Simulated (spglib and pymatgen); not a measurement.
This cell was written in a non-standard basis with a shifted origin.

```yaml
crystal:
  lattice:
    - [12.51511, 9.70017, 8.57113]
    - [0.00000, 9.70017, 8.57113]
    - [0.00000, 0.00000, 8.57113]
  atoms:
    - { symbol: Ba, position: [0.96643, 0.08094, 0.49695] }
    - { symbol: Ba, position: [0.96643, 0.54066, 0.03723] }
    - { symbol: Ba, position: [0.32791, 0.94932, 0.09564] }
    - { symbol: Ba, position: [0.13845, 0.40892, 0.49695] }
    - { symbol: Ba, position: [0.63845, 0.36864, 0.36151] }
    - { symbol: Ba, position: [0.82791, 0.44932, 0.76282] }
    - { symbol: Ba, position: [0.46643, 0.58094, 0.82123] }
    - { symbol: Ba, position: [0.46643, 0.04066, 0.36151] }
    - { symbol: Ba, position: [0.27697, 0.50026, 0.76282] }
    - { symbol: Ba, position: [0.63845, 0.90892, 0.82123] }
    - { symbol: Ba, position: [0.77697, 0.00026, 0.09564] }
    - { symbol: Ba, position: [0.13845, 0.86864, 0.03723] }
    - { symbol: Br, position: [0.07025, 0.20698, 0.00953] }
    - { symbol: Br, position: [0.53463, 0.24260, 0.84893] }
    - { symbol: Br, position: [0.57025, 0.70698, 0.84893] }
    - { symbol: Br, position: [0.03463, 0.74260, 0.00953] }
    - { symbol: Ga, position: [0.90824, 0.86899, 0.48971] }
    - { symbol: Ga, position: [0.40824, 0.36899, 0.36875] }
    - { symbol: Ga, position: [0.69664, 0.58059, 0.36875] }
    - { symbol: Ga, position: [0.19664, 0.08059, 0.48971] }
    - { symbol: S, position: [0.51838, 0.75885, 0.31815] }
    - { symbol: S, position: [0.73107, 0.74560, 0.29195] }
    - { symbol: S, position: [0.23107, 0.84672, 0.56651] }
    - { symbol: S, position: [0.73107, 0.34672, 0.69083] }
    - { symbol: S, position: [0.01838, 0.25885, 0.54031] }
    - { symbol: S, position: [0.58650, 0.19073, 0.31815] }
    - { symbol: S, position: [0.37381, 0.20398, 0.69083] }
    - { symbol: S, position: [0.81001, 0.96722, 0.71359] }
    - { symbol: S, position: [0.79487, 0.48236, 0.14487] }
    - { symbol: S, position: [0.23107, 0.24560, 0.16763] }
    - { symbol: S, position: [0.31001, 0.46722, 0.14487] }
    - { symbol: S, position: [0.87381, 0.70398, 0.56651] }
    - { symbol: S, position: [0.37381, 0.60286, 0.29195] }
    - { symbol: S, position: [0.87381, 0.10286, 0.16763] }
    - { symbol: S, position: [0.08650, 0.69073, 0.54031] }
    - { symbol: S, position: [0.29487, 0.98236, 0.71359] }
```

Problem. Reduce this cell to its standard setting and name the space group.

Solution. Orthorhombic, point group mmm, Pearson symbol oP36; the primitive cell holds 36 atoms. Sites, in one of the equivalent choices of origin:

Space group Pnma (No. 62); a = 12.515 Å, b = 9.700 Å, c = 8.571 Å, α = β = γ = 90.00°

```csv
atom,site,symmetry,x,y,z
Ba,4c,.m.,0.0255,0.7500,0.0836
Ba,8d,1,0.3360,0.0201,0.0879
Ga,4c,.m.,0.1058,0.2500,0.3105
S,8d,1,0.0714,0.0506,0.1878
S,4c,.m.,0.2841,0.2500,0.3611
S,4c,.m.,0.0076,0.2500,0.5344
Br,4c,.m.,0.2322,0.2500,0.8303
```

Structure: Materials Project mp-1204726, relaxed with DFT. Analysis: spglib and pymatgen, 0.01 Å.
